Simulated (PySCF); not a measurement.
Gas-phase reaction: 2 Cl2 + 2 SnH2 = SnH3Cl + SnHCl3

Energies from PySCF, thermal terms from the rigid-rotor harmonic-oscillator model, ideal gas at 1 bar. † marks an energy on the PBE0/def2-TZVP geometry and frequencies. MP2 freezes the core. All species are closed-shell singlets. Sn: scalar-relativistic def2 core potential, no spin-orbit coupling. SnH2, SnH3Cl, SnHCl3: computed as isolated molecules; such fragments, hydroxides, amides, oligomers or adducts are transient or little studied in the gas. MP2 isn't extrapolated to the basis-set limit.

MP2/def2-TZVPP† gives ΔH°(298 K) = -873 kJ.

Problem. What do PBE/def2-TZVP†, BLYP/def2-TZVP†, HF/def2-TZVP† give?

Solution. PBE/def2-TZVP†: -774 kJ; BLYP/def2-TZVP†: -717 kJ; HF/def2-TZVP†: -853 kJ. For scale, ΔH°(298 K) is -873 kJ at this level, -829 kJ at ωB97M-V/def2-TZVP†, and runs from -907 to -425 kJ over the 18 levels computed.
